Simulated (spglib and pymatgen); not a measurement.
## ErInPt4: a form to analyse

```
CELL_PARAMETERS angstrom
      0.00000     3.81699     3.81699
      3.81699     0.00000     3.81699
      3.81699     3.81699     0.00000
ATOMIC_POSITIONS crystal
  Er 0.00000 0.00000 0.00000
  In 0.25000 0.25000 0.25000
  Pt 0.62465 0.12605 0.62465
  Pt 0.62465 0.62465 0.12605
  Pt 0.62465 0.62465 0.62465
  Pt 0.12605 0.62465 0.62465
```

### Question
Give the reciprocal lattice vectors (with 2π) and the volume of the Brillouin zone.

### Answer
rows in 1/Å:
```
-0.8231   0.8231   0.8231
 0.8231  -0.8231   0.8231
 0.8231   0.8231  -0.8231
```

Zone volume 2.230 Å⁻³.

### Question
Reduce the Γ-centred 5×5×5 Monkhorst–Pack mesh by symmetry and time reversal: how many points are left?

### Answer
10 of 125.

### Question
Which high-symmetry points and path would a band plot use?

### Answer
Several could match; the one computed here: the path of Hinuma et al. (seekpath, lattice type cF2): Γ–X, X–U, K–Γ, Γ–L, L–W, W–X.

| point | k1 | k2 | k3 |
|---|---|---|---|
| Γ | 0.0000 | 0.0000 | 0.0000 |
| X | 0.5000 | 0.0000 | 0.5000 |
| U | 0.6250 | 0.2500 | 0.6250 |
| K | 0.3750 | 0.3750 | 0.7500 |
| L | 0.5000 | 0.5000 | 0.5000 |
| W | 0.5000 | 0.2500 | 0.7500 |

Structure: Materials Project mp-1080382, relaxed with DFT. Worked out with spglib and pymatgen to 0.01 Å.
